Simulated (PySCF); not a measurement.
# From computed data to an observable: chemical shift, span and skew from a shielding tensor

C2H4BF3, SMILES CBC(F)(F)F. Atoms are numbered in the order given.

```xyz
10

B      0.6838    -0.3890     0.9551
C     -0.0744    -0.1290    -0.4308
F     -1.1443     0.6904    -0.3488
F     -0.4991    -1.2570    -1.0358
F      0.8173     0.4710    -1.2649
H      1.4667    -1.3062     0.9532
C      0.3800     0.4873     2.1879
H     -0.0443     1.4755     1.9569
H      1.1948     0.5615     2.9216
H     -0.4349    -0.0752     2.6968
```
Charge 0, spin multiplicity 1.

Geometry optimised at r2SCAN-D4/def2-SVP. The structure was generated by enumeration, and PubChem lists no compound with its InChIKey, so it may never have been made.

GIAO shieldings from PBE0/pcSseg-1 (PySCF), non-relativistic, no solvent. The symmetric part of the tensor of F3 has the principal values 169.7, 284.8, 347.2 ppm. The same nucleus in CFCl3 has σ = 167.2 ppm at this level (PySCF, at its B3LYP-D3(BJ)/def2-TZVP geometry).

Q: Work out the isotropic shielding, the ¹⁹F shift against CFCl3, the span and the skew.

A: 
σ(iso) = (σ11 + σ22 + σ33)/3 = 267.2 ppm. δ = σ(ref) − σ(iso) = 167.2 − (267.2) = -100.0 ppm.
Span Ω = σ33 − σ11 = 177.5 ppm. Skew κ = 3(σ(iso) − σ22)/Ω = -0.30. Tumbling in solution averages the tensor to δ; in a static solid the shielding alone would spread this spin-1/2 line over Ω.
